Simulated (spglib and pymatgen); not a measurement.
Total pair distribution g(r) of the ideal crystal, all pairs weighted alike, broadened by a Gaussian of σ = 0.08 Å:

```
r (Å) | g(r)
      2.0 |  0.00
      2.1 | # 0.10
      2.2 | ########## 1.40
      2.3 | ############################## 4.26
      2.4 | ################### 2.72
      2.5 | ### 0.37
      2.6 |  0.02
      2.7 | # 0.17
      2.8 | ####### 1.04
      2.9 | ######### 1.32
      3.0 | ## 0.35
      3.1 |  0.05
      3.2 | ### 0.49
      3.3 | ############### 2.10
      3.4 | #################### 2.80
      3.5 | ################## 2.49
      3.6 | ########### 1.52
      3.7 | ###### 0.86
      3.8 | ## 0.23
      3.9 | ### 0.50
      4.0 | ############# 1.79
      4.1 | ############ 1.69
      4.2 | ### 0.37
      4.3 |  0.02
      4.4 |  0.01
      4.5 | # 0.20
      4.6 | ########## 1.39
      4.7 | ############### 2.08
      4.8 | ##### 0.71
      4.9 | #### 0.55
      5.0 | ####### 0.95
      5.1 | ### 0.39
      5.2 | ### 0.45
      5.3 | ############ 1.72
      5.4 | ############ 1.65
      5.5 | ### 0.42
      5.6 | ##### 0.71
      5.7 | ############ 1.72
      5.8 | ####### 1.03
      5.9 | # 0.15
      6.0 |  0.04
```

Task: Which structure gives this pair distribution?
A) Sr(POs)2, I4/mmm (No. 139), a = b = 4.0589 Å, c = 11.3986 Å, α = β = γ = 90.00°
B) Eu(POs)2, I4/mmm (No. 139), a = b = 4.0572 Å, c = 10.8335 Å, α = β = γ = 90.00°
C) Sr(CoP)2, I4/mmm (No. 139), a = b = 3.7945 Å, c = 11.4642 Å, α = β = γ = 90.00°
D) Sr4P2O, I4/mmm (No. 139), a = b = 4.8143 Å, c = 15.9954 Å, α = β = γ = 90.00°

Result: A, Sr(POs)2, I4/mmm (No. 139), a = b = 4.0589 Å, c = 11.3986 Å, α = β = γ = 90.00°

Other candidates: Sr(CoP)2, DFT-relaxed, Materials Project mp-5671; Sr4P2O, DFT-relaxed, Materials Project mp-8298; Eu(POs)2, DFT-relaxed, Materials Project mp-20802.

Structure: Materials Project mp-569310, relaxed with DFT. (spglib and pymatgen; tolerance 0.01 Å.)
